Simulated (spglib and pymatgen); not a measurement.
## InNi$_{2}$SbO$_{6}$ structure problem

A powder of InNi₂SbO₆ is trigonal.

Simulated powder pattern, Cu Kα, λ = 1.54184 Å (kinematic, ideal powder, no thermal factors, no anomalous dispersion; the 18 strongest lines at most, above 1 %, up to 2θ = 90°):

```
2θ (°)  I/Imax (%)
------  ----------
23.10           59
31.84          100
33.92           95
37.91          8.1
39.00          8.4
41.44          9.5
47.21           39
51.77           55
54.58          9.1
59.39           36
60.69           31
69.08           14
71.37           11
73.83          8.9
79.22          8.3
80.27           12
83.78           12
89.04           13
```

### Question
What lattice and cell parameters give these lines?

### Answer
Centring R, a = 5.2863 Å, b = 5.2863 Å, c = 14.2400 Å, α = 90.00°, β = 90.00°, γ = 120.00°. Lines: 23.10° (0 1 -1 2), 31.84° (1 0 -1 4), 33.92° (1 1 -2 0), 37.91° (0006), 39.00° (2 -1 -1 3)+(1 1 -2 3), 41.44° (2 0 -2 2), 47.21° (0 2 -2 4), 51.77° (2 -1 -1 6)+(1 1 -2 6), 54.58° (3 -2 -1 2)+(1 2 -3 2), 59.39° (3 -1 -2 4)+(2 1 -3 4), 60.69° (3 0 -3 0), 69.08° (1 0 -1 10), 71.37° (2 2 -4 0), 73.83° (0 3 -3 6)+(3 0 -3 6), 79.22° (0 2 -2 10), 80.27° (1 3 -4 4)+(4 -3 -1 4), 83.78° (2 2 -4 6)+(4 -2 -2 6), 89.04° (2 1 -3 10)+(3 -1 -2 10). The structure behind the pattern has space group R3, hexagonal axes (No. 146); the lines alone need not fix it.

The structure is the DFT-relaxed one (GGA, GGA+U or r2SCAN) of Materials Project entry mp-1078367. Worked out with spglib and pymatgen to 0.01 Å.
